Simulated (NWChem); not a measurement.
C3H4N2; SMILES C/C=N/C#N

Results from NWChem. Structure relaxed at the PBE0/def2-SVP level. Level M06-L/def2-SVP: energy and gradient on several grids; changes count from the extra-fine grid, which is no exact limit either.

```json
[
 {"grid": "xcoarse", "size of the energy change (μHa)": "4000", "largest change of a gradient component (μHa/bohr)": "10000", "time, medium = 1 (rough)": "about 1"},
 {"grid": "coarse", "size of the energy change (μHa)": "2000", "largest change of a gradient component (μHa/bohr)": "1000", "time, medium = 1 (rough)": "about 1"},
 {"grid": "medium", "size of the energy change (μHa)": "50", "largest change of a gradient component (μHa/bohr)": "200", "time, medium = 1 (rough)": "about 1"},
 {"grid": "fine", "size of the energy change (μHa)": "< 10", "largest change of a gradient component (μHa/bohr)": "40", "time, medium = 1 (rough)": "about 1"},
 {"grid": "xfine", "size of the energy change (μHa)": "< 10", "largest change of a gradient component (μHa/bohr)": "< 30", "time, medium = 1 (rough)": "3"}
]
```
